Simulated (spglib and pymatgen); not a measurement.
Space group Cmcm (No. 63); a = 3.897 Å, b = 12.764 Å, c = 7.985 Å, α = β = γ = 90.00°

```csv
atom,site,symmetry,x,y,z
Te,4a,2/m..,0.0000,0.0000,0.0000
Te,4c,m2m,0.0000,0.7410,0.2500
Pd,4c,m2m,0.0000,0.5333,0.2500
Pd,8f,m..,0.0000,0.3368,0.0684
```

All Te atoms are moved by 0.15 Å along [110], the rest is kept.

### Question
Give the symmetry of the changed crystal and its independent sites.

### Answer
Monoclinic, point group m (order 2, from 8), Pearson symbol mP10. (No energy is implied.) Sites in one of the equivalent settings:

Space group Pm (No. 6); a = 3.897 Å, b = 7.985 Å, c = 6.673 Å, α = 90.00°, β = 106.98°, γ = 90.00°

```
atom  site  symmetry       x       y       z
----  ----  --------  ------  ------  ------
Te      2c         1  0.0000  0.2500  0.0225
Te      1b         m  0.2590  0.5000  0.5404
Te      1a         m  0.7410  0.0000  0.5046
Pd      1b         m  0.4667  0.5000  0.9334
Pd      1a         m  0.5333  0.0000  0.0666
Pd      2c         1  0.3368  0.1816  0.6735
Pd      2c         1  0.6632  0.3184  0.3265
```

The structure is the DFT-relaxed one (GGA, GGA+U or r2SCAN) of Materials Project entry mp-613. (spglib and pymatgen; tolerance 0.01 Å.)
